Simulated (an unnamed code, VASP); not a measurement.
# Cross-check of AlN between VASP and the unnamed code, part 2 of 2

Wanted: the spread between two codes on one cell, functional and k mesh. The cell is taken from a series of VASP runs on this material, whose earlier steps may have relaxed, scaled or displaced it; both programs get it as it stands.

VASP 6.6.1 and the unnamed code.

So far. Step 4 (Side by side): The walks stopped with 0.01 GPa left in the unnamed code and 0.01 GPa in VASP; each walk ends within a tolerance, so the volume difference is uncertain by about these residues over the bulk modulus, most in soft cells.

## (5) VASP: relaxation of cell and atoms, r2SCAN

Level of this step: r2SCAN; plane waves and PAW (Al, N) (VASP).

The relaxed volume is the usual yardstick between codes: its relative difference is about their pressure difference at one cell divided by the bulk modulus. The cell compared in this pair holds 41.72 Å³, against 42.52 Å³ for the pair before.

Contents of INCAR:

```
SYSTEM = AlN
PREC = Accurate
ENCUT = 520
EDIFF = 1E-07
NELM = 100
ISMEAR = 0
SIGMA = 0.03
LREAL = .FALSE.
ALGO = Normal
METAGGA = R2SCAN
LASPH = .TRUE.
NBANDS = 14
LORBIT = 11
LWAVE = .FALSE.
LCHARG = .FALSE.
KPAR = 8
IBRION = 2
NSW = 50
ISIF = 3
EDIFFG = -0.002
```

Contents of POSCAR:

```
AlN
1.0
    3.1110000000      0.0000000000      0.0000000000
   -1.5555000000      2.6942050312      0.0000000000
    0.0000000000      0.0000000000      4.9780000000
Al N
2 2
Direct
    0.6666666667      0.3333333333      0.5000000000
    0.3333333333      0.6666666667      0.0000000000
    0.6666666667      0.3333333333      0.8850000000
    0.3333333333      0.6666666667      0.3850000000
```

Contents of KPOINTS:

```
Automatic mesh
0
Gamma
12 12 6
0 0 0
```

The projector-augmented-wave data sets are Al and N (PBE family, release 64).

Command:

```bash
mpirun -np 8 vasp_std
```

Numbers of over 12 decimals in the logs are rounded to 6 here.

Output:

```text
[banner, memory and clock lines left out]
running    8 mpi-ranks, on    1 nodes
[...]
[... a notice as in an earlier step ...]

|                                                                             |
|               ----> ADVICE to this user running VASP <----                  |
|                                                                             |
|     You enforced a specific xc type in the INCAR file but a different       |
|     [... a line on the potential file left out ...]
|     I HOPE YOU KNOW WHAT YOU ARE DOING!                                     |
|                                                                             |

 LDA part: xc-table for (None), standard interpolation
 POSCAR, INCAR and KPOINTS ok, starting setup
[...]
entering main loop
       N       E                     dE             d eps       ncg     rms          rms(c)
DAV:   1     0.369232822469E+02    0.36923E+02   -0.76684E+03  2128   0.106E+03
DAV:   2    -0.430695386624E+02   -0.79993E+02   -0.72834E+02  2978   0.211E+02
DAV:   3    -0.470773903981E+02   -0.40079E+01   -0.39898E+01  2902   0.487E+01
DAV:   4    -0.471068199331E+02   -0.29430E-01   -0.29427E-01  2344   0.487E+00
[...]
DAV:  14    -0.384527613953E+02    0.10951E-05   -0.19041E-07  2234   0.407E-03    0.164E-03
DAV:  15    -0.384527615123E+02   -0.11706E-06   -0.30440E-08  1682   0.142E-03    0.303E-04
DAV:  16    -0.384527615339E+02   -0.21513E-07   -0.23898E-09  1430   0.635E-04
   1 F= -.38452762E+02 E0= -.38452762E+02  d E =-.384528E+02
[... from here on, the cycles between the ionic steps are left out ...]
   2 F= -.38453964E+02 E0= -.38453964E+02  d E =-.120221E-02
   3 F= -.38455933E+02 E0= -.38455933E+02  d E =-.317166E-02
   4 F= -.38455933E+02 E0= -.38455933E+02  d E =-.317124E-02
   5 F= -.38456369E+02 E0= -.38456369E+02  d E =-.436293E-03
   6 F= -.38456460E+02 E0= -.38456460E+02  d E =-.527427E-03
   7 F= -.38456461E+02 E0= -.38456461E+02  d E =-.528194E-03
   8 F= -.38456459E+02 E0= -.38456459E+02  d E =0.241923E-05
   9 F= -.38456461E+02 E0= -.38456461E+02  d E =-.508932E-06
[...]
reached required accuracy - stopping structural energy minimisation
```

Parts of OUTCAR (step 5):

```text
  Total       -0.0038743     -0.0038743      0.0033522      0.0000000     -0.0000000      0.0000000
  in kB       -0.1494351     -0.1494351      0.1292965      0.0000000     -0.0000000      0.0000000
  external PRESSURE =      -0.0565246 kB  Pullay stress =       0.0000000 kB

 POSITION                                       TOTAL-FORCE (eV/Angst)
 -----------------------------------------------------------------------------------
      1.55250      0.89633      2.49597         0.000000     -0.000000     -0.001548
     -0.00000      1.79267      0.00842         0.000000     -0.000000     -0.001548
      1.55250      0.89633      4.39454        -0.000000      0.000000      0.001548
     -0.00000      1.79267      1.90699        -0.000000      0.000000      0.001548
 -----------------------------------------------------------------------------------
    total drift:                               -0.000000      0.000000      0.000208

  FREE ENERGIE OF THE ION-ELECTRON SYSTEM (eV)
  ---------------------------------------------------
  free  energy   TOTEN  =       -38.4564614767 eV

  energy  without entropy=      -38.4564614767  energy(sigma->0) =      -38.45646148

[... 2 parts as in an earlier step ...]

[... 2 further parts left out ...]
[key lines of the parts left out:]
E-fermi :   6.1285
```

## (6) the unnamed code: relaxation of cell and atoms, r2SCAN

The same cell, functional, mesh and smearing now go to the unnamed code, which takes its cutoff from its data sets.

The cell is taken from a series of VASP runs on this material, whose earlier steps may have relaxed, scaled or displaced it; both programs get it as it stands.

Contents of input.yaml:

```yaml
crystal:
  lattice:
    - [3.111, 0.0, 0.0]
    - [-1.5555, 2.6942050312, 0.0]
    - [0.0, 0.0, 4.978]
  atoms:
    - { symbol: Al, position: [0.6666666667, 0.3333333333, 0.5] }
    - { symbol: Al, position: [0.3333333333, 0.6666666667, 0.0] }
    - { symbol: "N", position: [0.6666666667, 0.3333333333, 0.885] }
    - { symbol: "N", position: [0.3333333333, 0.6666666667, 0.385] }
hamiltonian:
  xc: r2scan
  pseudopotentials: { kind: paw }
kpoints:
  mp_grid: { grid: [12, 12, 6] }
scf:
  occupations: { method: gaussian, width: 0.03 }
relax:
  f_tol: 0.01
  max_steps: 60
  cell: { stress_tol: 0.05 }
output:
  forces: true
  stress: true
  write_density: true
  write_potential: true
  elf: true
  volumetric_format: npy
```

Command:

```bash
dft run input.yaml --threads 4 --pin off --max-ram 9216MiB --backend cpu --events-out ev --progress --plain --runs-dir out
```

Output:

```text
[...]
Crystal: 4 atoms, lattice volume = 41.724 Å³
Basis set: ecut = 500 eV, 1087 PW (Γ), exchange–correlation on 96×96×160 points (64 copies of the dense FFT grid, shifted against one another)
Bands: 12, of which v1, the nominal top of the filled ones, is band 8 counted from 1 (7 counted from 0)
Symmetry: 12 space group operations
[...]
k-points: 76 of 864 (time reversal used)
[...]
--- Relaxed structure (4 steps of the walk, 4 accepted, 1 SCFs on fresh bases) ---
[...]
cell:  # Å, volume = 41.6113 Å³
    - [3.106660, 0.0, 0]
    - [-1.553330, 2.690447, 0]
    - [0, 0, 4.978436]
  atoms:
    - { symbol: Al, position: [0.666667, 0.333333, 0.501694] }
    - { symbol: Al, position: [0.333333, 0.666667, 0.00169406] }
    - { symbol: N, position: [0.666667, 0.333333, 0.883306] }
    - { symbol: N, position: [0.333333, 0.666667, 0.383306] }
[key lines of the parts left out:]
SCF converged after 4 iterations
Free energy (F): -1856.970384 eV
Fermi energy:    9.369386 eV
P = ⅓ Tr σ = 0.0134 GPa (0.134 kbar)
```

It took 10 s on 4 threads of Arm Neoverse V1, shared host; peak memory 0.47 GiB; 39 s of CPU time.

## (7) Comparison

What differs besides the data sets and the points named for the pairs above, as far as they apply: VASP keeps PBE cores, the unnamed code makes them for the functional; the cutoff is 500 eV in the unnamed code and 520 eV in VASP. Total energies have different zeros and are not compared.

The two programs side by side:

| quantity | unnamed code | VASP | difference |
| --- | --- | --- | --- |
| volume (Å³) | 41.61 | 41.54 | +0.17 % |
| edge a after relaxation, in the typed setting (Å) | 3.107 | 3.105 | +0.05 % |
| edge c after relaxation, in the typed setting (Å) | 4.978 | 4.975 | +0.07 % |

The walks stopped with 0.01 GPa left in the unnamed code and -0.01 GPa in VASP; each walk ends within a tolerance, so the volume difference is uncertain by about these residues over the bulk modulus, most in soft cells.

## (8) Results

| Item | Value |
| --- | --- |
| difference in volume (relaxation of cell and atoms, PBE) | 0.14 % |
| difference in volume (relaxation of cell and atoms, r2SCAN) | 0.17 % |

What this shows: The difference in volume is 0.17 % (relaxation of cell and atoms, r2SCAN), within the 1.2 % picked in this series as the mark of a large difference, as far as the stopping tolerances let one tell. Such differences can come from data sets, numerical settings and the points named under the comparisons, not from the functional's error against experiment.

[Lines on the potential files, build, host, timing and source positions are cut from VASP's logs without a mark.]

[Logs are printed without paths, hosts, clocks, repeated set-up lines and the standing remarks that a program may print on its own settings, such as how far it seeks lower states.]

[Hosts, paths, dates, database ids (printed as entryN), source tags and the programs' standing remarks are cut or masked in the printed files.]
